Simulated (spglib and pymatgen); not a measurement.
**LiLa(CO3)2: a form to analyse**

The cell below is in an arbitrary setting: basis, origin, orientation and order of atoms are not standard.

```xyz
20
Lattice="-8.9764 -3.9371 5.6281 3.8954 0.0000 -5.6281 8.9764 -3.9371 -5.6281" Properties=species:S:1:pos:R:3 pbc="T T T"
C      1.2844    -1.5769    -1.2958
C      2.6464    -4.6070    -2.7248
C      3.2321    -0.6698    -4.1099
C      4.5941    -5.5141    -5.5389
La     9.3751    -2.6549    -9.0455
La    -1.5490    -3.5291    -0.6033
Li     7.4274    -3.0536    -6.2314
Li     0.3987    -3.1303    -3.4174
O      0.4483    -2.4600    -1.6841
O      4.4773    -4.3822    -4.9423
O     -0.1079    -5.7346    -0.9106
O      1.8398    -4.3864    -3.7247
O      2.5296    -5.7389    -2.1282
O      3.4825    -3.7239    -2.3365
O      5.4301    -6.3972    -5.1506
O      5.9863    -1.7975    -5.9241
O     -4.9378    -4.3864     2.5181
O     11.3724    -3.7239   -10.1263
O      3.3489    -1.8018    -4.7065
O      1.4012    -0.4450    -1.8924
```

Question: What is the symmetry of this crystal? Give space group, standard cell and sites.

Answer: Monoclinic, point group 2/m, Pearson symbol mS40; the primitive cell holds 20 atoms. Sites, in one of the equivalent choices of origin:

Space group C2/c (No. 15); a = 10.162 Å, b = 7.874 Å, c = 6.845 Å, α = γ = 90.00°, β = 124.69°

```
atom  site  symmetry       x       y       z
----  ----  --------  ------  ------  ------
Li      4e         2  0.0000  0.2451  0.7500
La      4e         2  0.0000  0.1945  0.2500
C       8f         1  0.2317  0.4424  0.1270
O       8f         1  0.1229  0.3302  0.0580
O       8f         1  0.1209  0.0856  0.6954
O       8f         1  0.2025  0.5861  0.0210
```

Structure: Materials Project mp-1188898, relaxed with DFT. By spglib and pymatgen, symprec 0.01 Å.
